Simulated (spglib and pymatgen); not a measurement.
## KSrVO4: a form to analyse

```cif
data_K4O16Sr4V4
_chemical_formula_sum 'K4 Sr4 V4 O16'
_space_group_name_H-M_alt 'P212121'
_space_group_IT_number 19
_space_group_name_Hall 'P 2ac 2ab'
_cell_length_a 5.93148
_cell_length_b 7.55570
_cell_length_c 10.09798
_cell_angle_alpha 90.000
_cell_angle_beta 90.000
_cell_angle_gamma 90.000
loop_
_atom_site_label
_atom_site_type_symbol
_atom_site_symmetry_multiplicity
_atom_site_Wyckoff_symbol
_atom_site_fract_x
_atom_site_fract_y
_atom_site_fract_z
_atom_site_occupancy
K1 K 4 a 0.01554 0.90911 0.07723 1
Sr1 Sr 4 a 0.48083 0.25014 0.19918 1
V1 V 4 a 0.01468 0.47474 0.08373 1
O1 O 4 a 0.49378 0.42991 0.42584 1
O2 O 4 a 0.24480 0.55554 0.17261 1
O3 O 4 a 0.06465 0.25123 0.06214 1
O4 O 4 a 0.23765 0.01669 0.33116 1
```

Task: Which lines does a powder of this crystal give with neutron radiation (λ = 1.5401 Å)?

Result: Simulated powder pattern, neutron, λ = 1.5401 Å (kinematic, ideal powder, no thermal factors, coherent scattering alone; the 30 strongest lines at most, above 1 %, up to 2θ = 90°):

```json
[
 {"2θ (°)": "17.32", "I/Imax (%)": "20", "hkl": "(101)"},
 {"2θ (°)": "35.05", "I/Imax (%)": "16", "hkl": "(202)"},
 {"2θ (°)": "36.74", "I/Imax (%)": "66", "hkl": "(031)"},
 {"2θ (°)": "37.07", "I/Imax (%)": "100", "hkl": "(212)"},
 {"2θ (°)": "37.52", "I/Imax (%)": "58", "hkl": "(014)"},
 {"2θ (°)": "38.55", "I/Imax (%)": "42", "hkl": "(220)"},
 {"2θ (°)": "38.87", "I/Imax (%)": "44", "hkl": "(123)"},
 {"2θ (°)": "39.61", "I/Imax (%)": "22", "hkl": "(221)"},
 {"2θ (°)": "40.59", "I/Imax (%)": "48", "hkl": "(114)"},
 {"2θ (°)": "42.29", "I/Imax (%)": "15", "hkl": "(213)"},
 {"2θ (°)": "42.65", "I/Imax (%)": "33", "hkl": "(222)"},
 {"2θ (°)": "48.12", "I/Imax (%)": "13", "hkl": "(040)"},
 {"2θ (°)": "48.20", "I/Imax (%)": "27", "hkl": "(231)"},
 {"2θ (°)": "50.83", "I/Imax (%)": "18", "hkl": "(232)"},
 {"2θ (°)": "53.61", "I/Imax (%)": "18", "hkl": "(134)"},
 {"2θ (°)": "56.38", "I/Imax (%)": "18", "hkl": "(215)"},
 {"2θ (°)": "58.59", "I/Imax (%)": "20", "hkl": "(241)"},
 {"2θ (°)": "62.57", "I/Imax (%)": "25", "hkl": "(400)"},
 {"2θ (°)": "63.48", "I/Imax (%)": "30", "hkl": "(206)"},
 {"2θ (°)": "68.69", "I/Imax (%)": "25", "hkl": "(226)"},
 {"2θ (°)": "74.81", "I/Imax (%)": "19", "hkl": "(431)"},
 {"2θ (°)": "74.88", "I/Imax (%)": "29", "hkl": "(154)"},
 {"2θ (°)": "75.19", "I/Imax (%)": "20", "hkl": "(008)"},
 {"2θ (°)": "75.30", "I/Imax (%)": "37", "hkl": "(414)"},
 {"2θ (°)": "75.93", "I/Imax (%)": "18", "hkl": "(037)"},
 {"2θ (°)": "76.05", "I/Imax (%)": "21", "hkl": "(253)"},
 {"2θ (°)": "83.26", "I/Imax (%)": "23", "hkl": "(260)"},
 {"2θ (°)": "83.78", "I/Imax (%)": "42", "hkl": "(237)"},
 {"2θ (°)": "86.84", "I/Imax (%)": "22", "hkl": "(255)"},
 {"2θ (°)": "87.84", "I/Imax (%)": "15", "hkl": "(228)"}
]
```

Structure: Materials Project mp-556966, relaxed with DFT. By spglib and pymatgen, symprec 0.01 Å.
